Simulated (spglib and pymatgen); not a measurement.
Simulated powder pattern, Cu Kα1, λ = 1.54056 Å (kinematic, ideal powder, no thermal factors, no anomalous dispersion; the 14 strongest lines at most, above 1 %, up to 2θ = 90°):

| 2θ (°) | I/Imax (%) |
|---|---|
| 15.20 | 27 |
| 16.09 | 100 |
| 18.25 | 45 |
| 25.93 | 28 |
| 28.72 | 53 |
| 30.67 | 48 |
| 31.90 | 48 |
| 32.50 | 90 |
| 43.11 | 33 |
| 45.85 | 39 |
| 46.74 | 27 |
| 49.64 | 28 |
| 53.33 | 30 |
| 54.22 | 27 |

Task: Pick the candidate that matches the pattern.
A) K3Sn4Au, Pmmn, origin choice 1 (No. 59), a = 7.0507 Å, b = 12.5522 Å, c = 6.5851 Å, α = β = γ = 90.00°
B) Rb4Sn2Au7, R-3m, hexagonal axes (No. 166), a = b = 6.8653 Å, c = 29.1371 Å, α = β = 90.00°, γ = 120.00°
C) Rb2SnBr6, Fm-3m (No. 225), a = b = c = 10.7822 Å, α = β = γ = 90.00°
D) Rb3Sn4Au, Pmmn, origin choice 1 (No. 59), a = 7.2742 Å, b = 13.2187 Å, c = 6.6226 Å, α = β = γ = 90.00°

Result: B, Rb4Sn2Au7, R-3m, hexagonal axes (No. 166), a = b = 6.8653 Å, c = 29.1371 Å, α = β = 90.00°, γ = 120.00°

Other candidates: K3Sn4Au, DFT-relaxed, Materials Project mp-18500; Rb2SnBr6, DFT-relaxed, Materials Project mp-569028; Rb3Sn4Au, DFT-relaxed, Materials Project mp-17401.

Structure: Materials Project mp-30416, relaxed with DFT. By spglib and pymatgen, symprec 0.01 Å.
